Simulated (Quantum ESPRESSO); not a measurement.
```
Cs2GaNaCl6
1.0
    0.00000     5.26513     5.26513
    5.26513     0.00000     5.26513
    5.26513     5.26513     0.00000
Cs Na Ga Cl
2 1 1 6
Cartesian
  7.89770   7.89770   7.89770
  2.63257   2.63257   2.63257
  5.26513   5.26513   5.26513
  0.00000   0.00000   0.00000
  2.41343   5.26513   5.26513
  8.11683   5.26513   5.26513
  5.26513   2.41343   5.26513
  5.26513   8.11683   5.26513
  5.26513   5.26513   2.41343
  5.26513   5.26513   8.11683
```
The geometry is a computed Materials Project entry, not a measured one. It is Cs2NaGaCl6 in Fm-3m; whether this form has been observed was not checked. Stability against distortions was not tested.

A lattice sum over point charges, one formal value an element (Cs +1, Na +1, Ga +3, Cl -1), with no Sternheimer factor, costs far less than a self-consistent run. Taken along the main axis of each site's self-consistent tensor, it gives:

| site | V along that axis, point charges (a.u.) |
|---|---|
| Cl (atoms 5, 6, 7, 8, 9, 10) | 0.054 |

Task: How do the values of the PAW reconstruction of the field gradient on a scalar-relativistic PBE ground state (a modified build of Quantum ESPRESSO, JTH datasets) compare?

Result: 
```
site  Vzz, PAW (a.u.)  PAW over point charges
----  ---------------  ----------------------
Cl              1.488                      27
```
  Cores are frozen. Against all-electron runs on small test molecules, this scheme's |Vzz| missed by −3 to −9 % on Cl.
